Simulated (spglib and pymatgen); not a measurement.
**Ti6Ga16Ni7 structure problem**

The cell below is in an arbitrary setting: basis, origin, orientation and order of atoms are not standard.

```
Ti6Ga16Ni7
1.0
   -4.09959    -4.01638     6.11445
    3.79545    -4.36396    -6.07246
    7.20985     3.94252     1.67306
Ga Ni Ti
16 7 6
Direct
  0.93983   0.06752   0.24341
  0.01075   0.84502   0.09183
  0.38483   0.21910   0.46591
  0.45575   0.30956   0.00137
  0.93983   0.30956   0.48545
  0.38483   0.53206   0.15295
  0.45575   0.82548   0.00137
  0.93983   0.55160   0.24341
  0.38483   0.84502   0.46591
  0.01075   0.84502   0.46591
  0.01075   0.53206   0.77887
  0.93983   0.30956   0.00137
  0.38483   0.53206   0.77887
  0.45575   0.06752   0.75933
  0.01075   0.15798   0.77887
  0.45575   0.06752   0.24341
  0.69779   0.68854   0.12239
  0.19779   0.68854   0.62239
  0.19779   0.18854   0.12239
  0.19779   0.68854   0.12239
  0.19779   0.18854   0.62239
  0.69779   0.18854   0.12239
  0.69779   0.18854   0.62239
  0.69779   0.49969   0.43354
  0.32009   0.49969   0.43354
  0.07549   0.87739   0.81124
  0.69779   0.87739   0.81124
  0.69779   0.87739   0.43354
  0.69779   0.49969   0.81124
```

**Question.** What is the symmetry of this crystal? Give space group, standard cell and sites.

**Answer.** Cubic, point group m-3m, Pearson symbol cF116; the primitive cell holds 29 atoms. Sites, in one of the equivalent choices of origin:

Space group Fm-3m (No. 225); a = 11.8596 Å, b = 11.8596 Å, c = 11.8596 Å, α = 90.00°, β = 90.00°, γ = 90.00°

| atom | site | symmetry | x | y | z |
|---|---|---|---|---|---|
| Ti | 24e | 4m.m | 0.0000 | 0.0000 | 0.3112 |
| Ga | 32f | .3m | 0.1210 | 0.1210 | 0.1210 |
| Ga | 32f | .3m | 0.3435 | 0.3435 | 0.3435 |
| Ni | 4a | m-3m | 0.0000 | 0.0000 | 0.0000 |
| Ni | 24d | m.mm | 0.0000 | 0.2500 | 0.2500 |

The structure is the DFT-relaxed one (GGA, GGA+U or r2SCAN) of Materials Project entry mp-1194458. By spglib and pymatgen, symprec 0.01 Å.
